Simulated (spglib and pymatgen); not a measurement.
Total pair distribution g(r) of the ideal crystal, all pairs weighted alike, broadened by a Gaussian of σ = 0.08 Å:

```json
[
 {"r (Å)": "2.7", "g(r)": "0.00"},
 {"r (Å)": "2.8", "g(r)": "0.01"},
 {"r (Å)": "2.9", "g(r)": "0.30"},
 {"r (Å)": "3.0", "g(r)": "2.14"},
 {"r (Å)": "3.1", "g(r)": "3.64"},
 {"r (Å)": "3.2", "g(r)": "3.22"},
 {"r (Å)": "3.3", "g(r)": "3.97"},
 {"r (Å)": "3.4", "g(r)": "2.59"},
 {"r (Å)": "3.5", "g(r)": "0.55"},
 {"r (Å)": "3.6", "g(r)": "0.97"},
 {"r (Å)": "3.7", "g(r)": "2.23"},
 {"r (Å)": "3.8", "g(r)": "1.10"},
 {"r (Å)": "3.9", "g(r)": "0.18"},
 {"r (Å)": "4.0", "g(r)": "0.56"},
 {"r (Å)": "4.1", "g(r)": "1.10"},
 {"r (Å)": "4.2", "g(r)": "0.51"},
 {"r (Å)": "4.3", "g(r)": "0.07"},
 {"r (Å)": "4.4", "g(r)": "0.36"},
 {"r (Å)": "4.5", "g(r)": "1.79"},
 {"r (Å)": "4.6", "g(r)": "1.86"},
 {"r (Å)": "4.7", "g(r)": "0.40"},
 {"r (Å)": "4.8", "g(r)": "0.02"},
 {"r (Å)": "4.9", "g(r)": "0.00"},
 {"r (Å)": "5.0", "g(r)": "0.00"},
 {"r (Å)": "5.1", "g(r)": "0.02"},
 {"r (Å)": "5.2", "g(r)": "0.20"},
 {"r (Å)": "5.3", "g(r)": "0.64"},
 {"r (Å)": "5.4", "g(r)": "1.30"},
 {"r (Å)": "5.5", "g(r)": "2.17"},
 {"r (Å)": "5.6", "g(r)": "1.55"},
 {"r (Å)": "5.7", "g(r)": "1.20"},
 {"r (Å)": "5.8", "g(r)": "2.10"},
 {"r (Å)": "5.9", "g(r)": "3.40"},
 {"r (Å)": "6.0", "g(r)": "1.66"}
]
```

Problem. Which structure gives this pair distribution?
A) LaScGe, I4/mmm (No. 139), a = b = 4.3728 Å, c = 16.3669 Å, α = β = γ = 90.00°
B) Sc6FeSb2, P-62m (No. 189), a = b = 7.6609 Å, c = 3.9491 Å, α = β = 90.00°, γ = 120.00°
C) LaScSb, I4/mmm (No. 139), a = b = 4.5551 Å, c = 16.7454 Å, α = β = γ = 90.00°
D) TbScSb, P4/nmm, origin choice 1 (No. 129), a = b = 4.3491 Å, c = 8.2080 Å, α = β = γ = 90.00°

Solution. C, LaScSb, I4/mmm (No. 139), a = b = 4.5551 Å, c = 16.7454 Å, α = β = γ = 90.00°

Other candidates: Sc6FeSb2, DFT-relaxed, Materials Project mp-11201; LaScGe, DFT-relaxed, Materials Project mp-1077837; TbScSb, DFT-relaxed, Materials Project mp-1071036.

Coordinates from mp-1076970 of the Materials Project (computed, not measured). Analysis: spglib and pymatgen, 0.01 Å.
